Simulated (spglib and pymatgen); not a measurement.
Dy5SbAu2 in I4/mcm

Space group I4/mcm (No. 140); a = 8.045 Å, b = 8.045 Å, c = 12.959 Å, α = 90.00°, β = 90.00°, γ = 90.00°

```json
[
 {"atom": "Dy", "site": "4c", "symmetry": "4/m..", "x": "0.0000", "y": "0.0000", "z": "0.0000"},
 {"atom": "Dy", "site": "16l", "symmetry": "..m", "x": "0.3443", "y": "0.1557", "z": "0.1418"},
 {"atom": "Sb", "site": "4a", "symmetry": "422", "x": "0.0000", "y": "0.0000", "z": "0.2500"},
 {"atom": "Au", "site": "8h", "symmetry": "m.2m", "x": "0.1371", "y": "0.3629", "z": "0.0000"}
]
```

How many optical modes are there at Γ, of which symmetry, and which show in IR and Raman spectra?

Point group 4/mmm, 16 atoms in the primitive cell, 48 modes. Γ = 3A1g + 3A2g + 2B1g + 3B2g + 5Eg + 2A1u + 5A2u + 3B1u + B2u + 8Eu. Acoustic: A2u + Eu. IR active: 4A2u + 7Eu. Raman active: 3A1g + 2B1g + 3B2g + 5Eg. Silent: 3A2g + 2A1u + 3B1u + B2u. (Labels as in phonopy's character tables, standard setting.)

Structure: Materials Project mp-1181498, relaxed with DFT. (spglib and pymatgen; tolerance 0.01 Å.)
